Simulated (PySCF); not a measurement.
PySCF input (CCSD(T)/cc-pVDZ):

```python
from pyscf import gto, scf, mp, cc as ccmod

mol = gto.M(
    atom='''
    Al   -0.00000000   -0.00000000   -0.65793774
    F     0.00000000    0.00000000    0.95035451
    ''',
    basis='cc-pvdz',
    charge=1,
    spin=1,
    symmetry='C2v',
    verbose=4,
)

mf = scf.UHF(mol)
mf.conv_tol = 1e-10
mf.max_cycle = 100
mf.kernel()
mp2 = mp.MP2(mf, frozen=6).run()
cc = ccmod.CCSD(mf, frozen=6)
cc.max_cycle = 100
cc.kernel()
et = cc.ccsd_t()
print(f'E(CCSD(T)) = {cc.e_tot + et:.9f}')
```

End of the output:

```
Extra cycle  E= -341.101893218102  delta_E= -2.27e-13  |g|= 3.78e-07  |ddm|= 8.98e-07
converged SCF energy = -341.101893218102  <S^2> = 0.75156646  2S+1 = 2.0015658

******** <class 'pyscf.mp.ump2.UMP2'> ********
nocc = (np.int64(5), np.int64(4)), nmo = (26, 26)
frozen orbitals 6
E(UMP2) = -341.316287299871  E_corr = -0.214394081769016
E(SCS-UMP2) = -341.307610568794  E_corr = -0.205717350692387
E_corr(same-spin) = -0.0594871701120377
E_corr(oppo-spin) = -0.154906911656978

******** <class 'pyscf.cc.uccsd.UCCSD'> ********
CC2 = 0
CCSD nocc = (np.int64(5), np.int64(4)), nmo = (26, 26)
frozen orbitals 6
max_cycle = 100
direct = 0
conv_tol = 1e-07
conv_tol_normt = 1e-06
diis_space = 6
diis_start_cycle = 0
diis_start_energy_diff = 1e+09
Init t2, MP2 energy = -0.214394073594658
Init E_corr(UCCSD) = -0.214394073594768
cycle = 1  E_corr(UCCSD) = -0.208424826956581  dE = 0.00596924664  norm(t1,t2) = 0.0777209
cycle = 2  E_corr(UCCSD) = -0.214986186451245  dE = -0.00656135949  norm(t1,t2) = 0.0257821
cycle = 3  E_corr(UCCSD) = -0.214576128111064  dE = 0.00041005834  norm(t1,t2) = 0.0204357
cycle = 4  E_corr(UCCSD) = -0.215755294418685  dE = -0.00117916631  norm(t1,t2) = 0.00908323
cycle = 5  E_corr(UCCSD) = -0.215776861422292  dE = -2.15670036e-05  norm(t1,t2) = 0.00190748
cycle = 6  E_corr(UCCSD) = -0.21569159026031  dE = 8.5271162e-05  norm(t1,t2) = 0.000937676
cycle = 7  E_corr(UCCSD) = -0.215699293697284  dE = -7.70343697e-06  norm(t1,t2) = 0.000302081
cycle = 8  E_corr(UCCSD) = -0.215706279097161  dE = -6.98539988e-06  norm(t1,t2) = 0.00013013
cycle = 9  E_corr(UCCSD) = -0.215708202614271  dE = -1.92351711e-06  norm(t1,t2) = 5.60214e-05
cycle = 10  E_corr(UCCSD) = -0.215706933217043  dE = 1.26939723e-06  norm(t1,t2) = 1.52497e-05
cycle = 11  E_corr(UCCSD) = -0.215707269904714  dE = -3.36687671e-07  norm(t1,t2) = 5.62328e-06
cycle = 12  E_corr(UCCSD) = -0.215707041486557  dE = 2.28418157e-07  norm(t1,t2) = 2.34803e-06
cycle = 13  E_corr(UCCSD) = -0.215707048599326  dE = -7.11276893e-09  norm(t1,t2) = 8.65414e-07
UCCSD converged
E(UCCSD) = -341.3176002667011  E_corr = -0.2157070485993259
UCCSD(T) correction = -0.00431357046889783
E(CCSD(T)) = -341.321913837
```
